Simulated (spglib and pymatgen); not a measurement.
Space group P4/nmm, origin choice 1 (No. 129); a = b = 4.041 Å, c = 7.765 Å, α = β = γ = 90.00°

```
atom  site  symmetry       x       y       z
----  ----  --------  ------  ------  ------
Tb      2c       4mm  0.0000  0.5000  0.3479
Ti      2a      -4m2  0.0000  0.0000  0.0000
Ge      2c       4mm  0.5000  0.0000  0.2401
```

**Question.** Describe the stacking of atomic layers parallel to (100) and the surface mesh of an ideal cut.

**Answer.** Surface mesh 4.041 Å × 7.765 Å, angle 90.0°, area 31.38 Å². The stacking repeats (up to a lateral shift) every 4.041 Å. Layers (atoms within 0.1 Å grouped), per mesh:

```tsv
layer	height (Å)	atoms	gap to next (Å)
1	0.00	Ge Tb Ti	2.02
2	2.02	Ge Tb Ti	2.02
```

The structure is the DFT-relaxed one (GGA, GGA+U or r2SCAN) of Materials Project entry mp-21433. (spglib and pymatgen; tolerance 0.01 Å.)
